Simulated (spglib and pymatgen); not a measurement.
Simulated powder pattern, Cu Kα1, λ = 1.54056 Å (kinematic, ideal powder, no thermal factors, no anomalous dispersion; the 14 strongest lines at most, above 1 %, up to 2θ = 90°):

```csv
2θ (°),I/Imax (%)
20.00,50
22.38,64
28.40,100
30.12,11
35.02,38
36.49,11
40.63,14
45.61,21
45.68,29
54.63,13
58.76,13
58.83,22
70.27,9.5
81.05,9.3
```

### Question
Which structure gives this pattern?
A. CsV2CrO7, P2/c (No. 13), a = 9.0088 Å, b = 4.9940 Å, c = 7.0026 Å, α = γ = 90.00°, β = 99.58°
B. CsHS2O7, P-1 (No. 2), a = 5.5248 Å, b = 8.2110 Å, c = 8.8984 Å, α = 94.37°, β = 101.95°, γ = 105.79°
C. CsCr(SO4)2, P321 (No. 150), a = b = 5.1210 Å, c = 8.8924 Å, α = β = 90.00°, γ = 120.00°
D. CsSO2F, Pnma (No. 62), a = 8.2360 Å, b = 6.7815 Å, c = 8.1510 Å, α = β = γ = 90.00°

### Answer
C, CsCr(SO4)2, P321 (No. 150), a = b = 5.1210 Å, c = 8.8924 Å, α = β = 90.00°, γ = 120.00°

Other candidates: CsHS2O7, DFT-relaxed, Materials Project mp-1190463; CsV2CrO7, DFT-relaxed, Materials Project mp-1191871; CsSO2F, DFT-relaxed, Materials Project mp-6368.

Coordinates from mp-1213684 of the Materials Project (computed, not measured). Analysis: spglib and pymatgen, 0.01 Å.
